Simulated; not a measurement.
# CdBrCl: complex band structure, part 2 of 2

Aim: relax a made-up compound, CdBrCl, and see how good a tunnel barrier it would be. It is built by putting Br for F, Cd for Sr in the SrClF structure of space group P4/nmm, with the volume rescaled by atomic radii. The parent structure comes from the Materials Project.

LDA DFT, plane waves, PAW files (the session's first sound run).

So far, gap on path (eV): step 3 (the bulk crystal and its band edges) 1.24.

The structure was built from a prototype and need not be the compound's stable phase.

## 6. Decaying states in the gap, plane (100), k-mesh 6×4×6

The same for the (100) plane, at (0, 0) and (0.2969, 0), to see how the decay depends on direction.

input.yaml reads:

```yaml
crystal:
  lattice:
    - [4.946854929, 0.0, 0.0]
    - [0.0, 5.985166165, 0.0]
    - [0.0, 0.0, 4.946854929]
  atoms:
    - { symbol: Cd, position: [0.5, 0.7892506121, 0.0] }
    - { symbol: Cd, position: [0.0, 0.2107493879, 0.5] }
    - { symbol: Cl, position: [0.0, 0.6013158316, 0.5] }
    - { symbol: Cl, position: [0.5, 0.3986841684, 0.0] }
    - { symbol: Br, position: [0.5, 0.0, 0.5] }
    - { symbol: Br, position: [0.0, 0.0, 0.0] }
kpoints:
  mp_grid: { grid: [6, 4, 6] }
scf:
  occupations: { method: fixed }
hamiltonian:
  xc: lda
output:
  eigenvalues: true
  transmission:
    leads: [[0, 0]]
    kpoints: [[0.0, 0.0], [0.2969, 0.0]]
    e_range: [-1.0, 2.24]
    de: 0.08
```

Started as:

```
$ dft run input.yaml --threads 2 --pin off --max-ram 4096MiB --backend cpu --events-out ev --progress --plain --runs-dir out
```

Wall time 56 s (2 threads of Arm Neoverse V2, shared host); peak memory 0.76 GiB; 91 s of CPU time.

Numbers from this step:

```yaml
decay_constant_at_the_filling_level_zone_centre: 0.1242 Å⁻¹
decay_constant_at_the_filling_level_slowest_listed_point: 0.1242 Å⁻¹
```

K parallel (0, 0); values up to 1.5 1/Å, a degenerate pair printed once or twice; energies at which all values exceed this have no row. The Im kz of the slowest decaying states by energy, zero at the highest filled level on the SCF mesh:

```
energy (eV)  decay 1 (Å⁻¹)  decay 2 (Å⁻¹)  decay 3 (Å⁻¹)  decay 4 (Å⁻¹)
      -1.00         0.0386         0.0973          0.178          0.317
      -0.76         0.0328          0.206          0.379          0.748
      -0.52          0.224          0.241          0.436          0.746
      -0.28         0.0263         0.0788          0.284          0.313
      -0.12          0.102          0.323          0.345          0.345
      -0.04          0.114          0.339          0.357          0.393
       0.12          0.127          0.365          0.378          0.443
       0.36          0.131          0.396          0.400          0.482
       0.60          0.124          0.415          0.418          0.508
       0.84          0.107          0.425          0.435          0.527
       1.08         0.0732          0.317          0.448          0.542
       1.32          0.252          0.457          0.554          0.628
       1.48          0.205          0.462          0.561          0.637
       1.72          0.109          0.466          0.569          0.646
       1.96          0.468          0.576          0.653          0.743
       2.20          0.467          0.581          0.657          0.736
```

K parallel (0, 0). Table of Re kz of states that move upwards by energy, zero at the highest filled level on the SCF mesh:

```
energy (eV)  channel 1 (Å⁻¹)  channel 2 (Å⁻¹)  channel 3 (Å⁻¹)  channel 4 (Å⁻¹)
      -1.00          -0.0179                -                -                -
      -0.84           -0.490           -0.409           0.0985            0.399
      -0.76           -0.435            0.503                -                -
      -0.60           -0.581           -0.317                -                -
      -0.52           -0.487           -0.247                -                -
      -0.36           -0.259          -0.0970                -                -
      -0.20                -                -                -                -
      -0.12                -                -                -                -
      -0.04                -                -                -                -
       0.04                -                -                -                -
       0.12                -                -                -                -
       0.28                -                -                -                -
       0.44                -                -                -                -
       0.52                -                -                -                -
       0.68                -                -                -                -
       0.76                -                -                -                -
       0.92                -                -                -                -
       1.08                -                -                -                -
       1.16                -                -                -                -
       1.32           0.0514                -                -                -
       1.40           0.0758                -                -                -
       1.56            0.112                -                -                -
       1.72            0.143                -                -                -
       1.80            0.157                -                -                -
       1.96            0.136            0.184                -                -
       2.04            0.170            0.197                -                -
       2.20            0.223            0.224                -                -
```

K parallel (0.2969, 0); values up to 1.5 1/Å, a degenerate pair printed once or twice; energies at which all values exceed this have no row. Table of Im kz of the slowest decaying states by energy, zero at the highest filled level on the SCF mesh:

```
energy (eV)  decay 1 (Å⁻¹)  decay 2 (Å⁻¹)  decay 3 (Å⁻¹)  decay 4 (Å⁻¹)
      -1.00          0.185          0.290           1.13           1.33
      -0.76          0.124          0.194          0.246          0.349
      -0.52         0.0521          0.273          0.303          0.319
      -0.28          0.361          0.363          0.381          0.443
      -0.12          0.394          0.415          0.426           1.06
      -0.04          0.408          0.430          0.436           1.05
       0.12          0.161          0.433          0.453          0.458
       0.36          0.270          0.469          0.471          0.494
       0.60          0.331          0.482          0.503          0.525
       0.84          0.370          0.489          0.535          0.555
       1.08          0.397          0.492          0.564          0.586
       1.32          0.416          0.444          0.540          0.591
       1.48          0.420          0.425          0.559          0.607
       1.72          0.384          0.434          0.583          0.630
       1.96          0.344          0.438          0.604          0.646
       2.20          0.296          0.437          0.600          0.626
```

At the listed wavevectors the last open channel is at -0.04 eV and the next at +1.32 eV on the grid. At +0.60 eV, the grid energy nearest the filling level (the middle of the gap on the SCF mesh), the slowest state at the listed wavevectors decays with κ = 0.124 Å⁻¹, its amplitude falling by e over 8.1 Å; the first such run, plane (001), gave 0.238 Å⁻¹.

## 7. Band edges at another level, cutoff 500 eV

This step: r2SCAN DFT, plane waves, PAW files.

The edges again with r2SCAN, at the same atoms. Against that run the cutoff is 500 eV against 420.

input.yaml reads:

```yaml
crystal:
  lattice:
    - [4.9468549291, 0.0, 0.0]
    - [0.0, 4.9468549291, 0.0]
    - [0.0, 0.0, 5.9851661647]
  atoms:
    - { symbol: Cd, position: [0.0, 0.5, 0.7892506121] }
    - { symbol: Cd, position: [0.5, 0.0, 0.2107493879] }
    - { symbol: Cl, position: [0.5, 0.0, 0.6013158316] }
    - { symbol: Cl, position: [0.0, 0.5, 0.3986841684] }
    - { symbol: Br, position: [0.5, 0.5, 0.0] }
    - { symbol: Br, position: [0.0, 0.0, 0.0] }
kpoints:
  mp_grid: { grid: [6, 6, 4] }
  band_path: { path: [VBM, CBM], npoints: 30 }
scf:
  occupations: { method: fixed }
hamiltonian:
  xc: r2scan
output:
  eigenvalues: true
```

Run time: 34 s. Hardware: 2 threads; peak memory 0.72 GiB; 68 s of CPU time.

Numbers from this step:

- free energy: -24295.1151 eV
- Fermi energy: 5.397 eV
- gap on the k-mesh: 2.260 eV
- gap on path: 2.252 eV, by band count; negative where bands overlap
- direct gap on path: 2.535 eV

The electronic bands at the labelled points (eV, zero at the Fermi level (highest filled level under fixed occupations); v1 is the highest filled band, c1 the lowest empty one):

```
  point     v4     v3     v2     v1    c1    c2    c3    c4
    VBM  -1.02  -0.97  -0.62   0.01  4.35  4.52  6.76  8.09
halfway  -1.05  -0.76  -0.71  -0.10  3.10  3.27  6.24  6.97
    CBM  -1.01  -0.83  -0.28  -0.28  2.26  2.54  6.48  6.48
```

The searched edges give 2.25 eV, against 2.26 eV on the mesh.

## 8. Complex bands at another level, cutoff 500 eV

This step: r2SCAN DFT, plane waves, PAW files; complex bands by layer matching along the plane's normal.

The complex bands at that level, over its own gap, at (0, 0) and (0.2969, 0.2969).

Changes to input.yaml since step 7:

```diff
@@ -2,5 +2,5 @@
   lattice:
-    - [4.9468549291, 0.0, 0.0]
-    - [0.0, 4.9468549291, 0.0]
-    - [0.0, 0.0, 5.9851661647]
+    - [4.946854929, 0.0, 0.0]
+    - [0.0, 4.946854929, 0.0]
+    - [0.0, 0.0, 5.985166165]
   atoms:
@@ -14,3 +14,2 @@
   mp_grid: { grid: [6, 6, 4] }
-  band_path: { path: [VBM, CBM], npoints: 30 }
 scf:
@@ -21 +20,6 @@
   eigenvalues: true
+  transmission:
+    leads: [[0, 0]]
+    kpoints: [[0.0, 0.0], [0.2969, 0.2969]]
+    e_range: [-1.0, 3.25]
+    de: 0.07
```

Elapsed: 64 s, on 2 threads; peak memory 1.2 GiB; 2.1 min of CPU time.

This step gave:

| Item | Value |
| --- | --- |
| level to which the leads are filled | 1.130 eV from the Fermi level |
| decay constant at the filling level, zone centre | 0.2911 Å⁻¹ |
| decay constant at the filling level, slowest listed point | 0.2911 Å⁻¹ |

K parallel (0, 0); values up to 1.5 1/Å, a degenerate pair printed once or twice; energies at which all values exceed this have no row. Table of Im kz of the slowest decaying states by energy, zero at the highest filled level on the SCF mesh:

```
energy (eV)  decay 1 (Å⁻¹)  decay 2 (Å⁻¹)  decay 3 (Å⁻¹)  decay 4 (Å⁻¹)
      -1.00         0.0384          0.237          0.427          0.524
      -0.79         0.0657          0.177          0.253          0.424
      -0.58          0.158          0.208          0.225          0.417
      -0.37          0.207          0.229          0.407          0.683
      -0.16          0.241          0.258          0.394          0.704
      -0.02          0.260          0.325          0.383          0.713
       0.05          0.268          0.349          0.377          0.718
       0.26          0.294          0.353          0.403          0.727
       0.47          0.320          0.443          0.734              -
       0.68          0.314          0.474          0.737           1.45
       0.89          0.304          0.499          0.739           1.38
       1.10          0.291          0.520          0.739           1.31
       1.31          0.274          0.537          0.738           1.24
       1.52          0.252          0.551          0.735           1.18
       1.73          0.224          0.562          0.731           1.13
       1.94          0.187          0.572          0.726           1.09
       2.15          0.131          0.579          0.720           1.04
       2.36         0.0999          0.547          0.622          0.713
       2.57          0.534          0.643          0.705          0.968
       2.78          0.524          0.658          0.696          0.933
       2.99          0.514          0.670          0.687          0.900
       3.20          0.504          0.677          0.680          0.868
```

K parallel (0.2969, 0.2969); values up to 1.5 1/Å, a degenerate pair printed once or twice; energies at which all values exceed this have no row. Table of Im kz of the slowest decaying states by energy, zero at the highest filled level on the SCF mesh:

```
energy (eV)  decay 1 (Å⁻¹)  decay 2 (Å⁻¹)  decay 3 (Å⁻¹)  decay 4 (Å⁻¹)
      -1.00          0.164          0.173          0.620          0.680
      -0.86          0.147          0.285          0.561          0.688
      -0.65         0.0728          0.403          0.517          0.677
      -0.51         0.0687          0.179          0.342          0.632
      -0.30          0.247          0.408          0.667           1.35
      -0.16          0.277          0.433          0.683           1.34
      -0.02          0.301          0.451          0.696           1.32
       0.19          0.304          0.328          0.471          0.710
       0.33          0.343          0.398          0.481          0.717
       0.54          0.361          0.492          0.502          0.724
       0.68          0.371          0.497          0.558          0.728
       0.82          0.380          0.501          0.607          0.731
       1.03          0.391          0.504          0.672          0.733
       1.17          0.397          0.505          0.710          0.734
       1.38          0.404          0.504          0.735          0.761
       1.52          0.407          0.503          0.735          0.792
       1.66          0.410          0.500          0.735          0.822
       1.87          0.412          0.495          0.734          0.864
       2.01          0.413          0.490          0.733          0.891
       2.22          0.412          0.482          0.731          0.932
       2.36          0.411          0.476          0.729          0.960
       2.50          0.408          0.468          0.727          0.991
       2.71          0.403          0.456          0.723           1.05
       2.85          0.399          0.446          0.720           1.09
       3.06           0.39          0.429          0.715           1.07
       3.20          0.383          0.416          0.711           1.06
```

At the listed wavevectors the last open channel is at -0.02 eV and the next at +2.29 eV on the grid. At +1.10 eV, the grid energy nearest the filling level (the middle of the gap on the SCF mesh), the slowest state at the listed wavevectors decays with κ = 0.291 Å⁻¹, its amplitude falling by e over 3.4 Å; the first such run, plane (001), gave 0.238 Å⁻¹ over as many of its listed wavevectors.

## 9. Summary of results

| Item | Value |
| --- | --- |
| band gap | 1.24 eV |
| least decay constant at mid-gap, normal to (001) | 0.238 Å⁻¹ |
| least decay constant at mid-gap, normal to (100) | 0.124 Å⁻¹ |
| least decay constant on a mesh, normal to (001) | 0.236 Å⁻¹ |
| least decay constant, r2SCAN | 0.291 Å⁻¹ |

**Reading.** With LDA, the slowest decay at the wavevectors tried is κ = 0.124 Å⁻¹, normal to (100). Through such a film the transmission near mid-gap falls as exp(−2κd), a factor of ten every 9.3 Å. The decay depends on direction: 1.9 times faster normal to (001). A free electron under a barrier of half the gap would need a mass of 0.095 mₑ to decay at this rate. With r2SCAN the gap goes from 1.24 to 2.25 eV and the decay constant, over the first 2 listed wavevectors, from 0.238 to 0.291 Å⁻¹. The compound is made up by substitution; its stability against other phases and against distortions of the cell's symmetry was not tested. A semilocal functional narrows gaps, so real decay constants are likely larger.

[Logs are printed without paths, hosts, clocks, repeated set-up lines and the standing remarks that a program may print on its own settings, such as how far it seeks lower states.]

[Hosts, paths, dates, database ids (printed as entryN), source tags and the programs' standing remarks are cut or masked in the printed files.]

[New means built here by substitution; the compound itself may be known and measured.]
